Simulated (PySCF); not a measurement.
Gas-phase reaction: InI3 + 6 BrCl ⇌ InBr3 + 3 IBr + 3 Cl2

Energies from PySCF, thermal terms from the rigid-rotor harmonic-oscillator model, ideal gas at 1 bar. † marks an energy on the PBE0/def2-TZVP geometry and frequencies; other levels use their own. MP2 and CCSD(T) freeze the core. All species are closed-shell singlets. I, In: scalar-relativistic def2 core potential, no spin-orbit coupling. Br: all electrons, no relativistic terms. MP2 isn't extrapolated to the basis-set limit. CCSD(T) isn't extrapolated to the basis-set limit.

```json
[
 {"level": "CCSD(T)/def2-TZVPP†", "ΔH°(298 K), kJ": "-104"},
 {"level": "HF/def2-TZVP†", "ΔH°(298 K), kJ": "?"},
 {"level": "M06-2X/def2-TZVP†", "ΔH°(298 K), kJ": "?"},
 {"level": "MP2/def2-TZVPP†", "ΔH°(298 K), kJ": "-98"},
 {"level": "PBE/def2-SVP", "ΔH°(298 K), kJ": "-83"},
 {"level": "PBE0/def2-QZVP†", "ΔH°(298 K), kJ": "?"},
 {"level": "LDA/def2-TZVP†", "ΔH°(298 K), kJ": "?"},
 {"level": "ωB97X-V/def2-TZVP†", "ΔH°(298 K), kJ": "-114"}
]
```

Question: Complete the blanks.

Answer: 
- HF/def2-TZVP†, ΔH°(298 K), kJ: -129
- M06-2X/def2-TZVP†, ΔH°(298 K), kJ: -114
- PBE0/def2-QZVP†, ΔH°(298 K), kJ: -109
- LDA/def2-TZVP†, ΔH°(298 K), kJ: -101
